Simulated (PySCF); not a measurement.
CH3BrF2Si. Atoms are numbered in the order given.

```xyz
8

C     -1.5816    -1.6114     0.0000
Si     0.0686    -0.8025     0.0000
F      0.9278    -1.2467     1.2872
F      0.9278    -1.2467    -1.2872
Br    -0.0686     1.3910     0.0000
H     -2.1525    -1.3168     0.8926
H     -2.1525    -1.3168    -0.8926
H     -1.4660    -2.7061     0.0000
```
Charge 0, spin multiplicity 1.

The structure is a stationary point at PBE0-D3(BJ)/def2-SVP.

All values below come from CAM-B3LYP/def2-TZVP run with PySCF.

| Quantity | Result |
|---|---|
| total energy | -3103.63790 hartree |
| point group | Cs |
| highest occupied level | -10.33 eV |
| lowest empty level | 1.40 eV |
| orbital gap | 11.73 eV |
| dipole moment | 2.38 D |
| quadrupole, principal values (traceless, Buckingham form, about the centre of nuclear charge) | -3.52, -3.48, 7.00 D·Å |
| mean static polarisability | 52.0 bohr³ (7.70 Å³) |
| polarisability, principal values | 44.6, 48.0, 63.3 bohr³ |
